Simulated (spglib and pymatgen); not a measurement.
```
CELL_PARAMETERS angstrom
      3.62689     0.00000     0.00000
      0.00000     3.62689     0.00000
      0.00000     0.00000     3.62689
ATOMIC_POSITIONS crystal
  Ce 0.00000 0.00000 0.00000
  Zn 0.50000 0.50000 0.50000
```

Q: Compute the reciprocal basis b1, b2, b3 (a_i·b_j = 2π δ_ij).

A: rows in 1/Å:
```
1.7324  0.0000  0.0000
0.0000  1.7324  0.0000
0.0000  0.0000  1.7324
```

Zone volume 5.199 Å⁻³.

Q: How many irreducible k-points remain of a Γ-centred 10×10×10 mesh, with time reversal?

A: 56 of 1000.

Coordinates from mp-986 of the Materials Project (computed, not measured). Worked out with spglib and pymatgen to 0.01 Å.
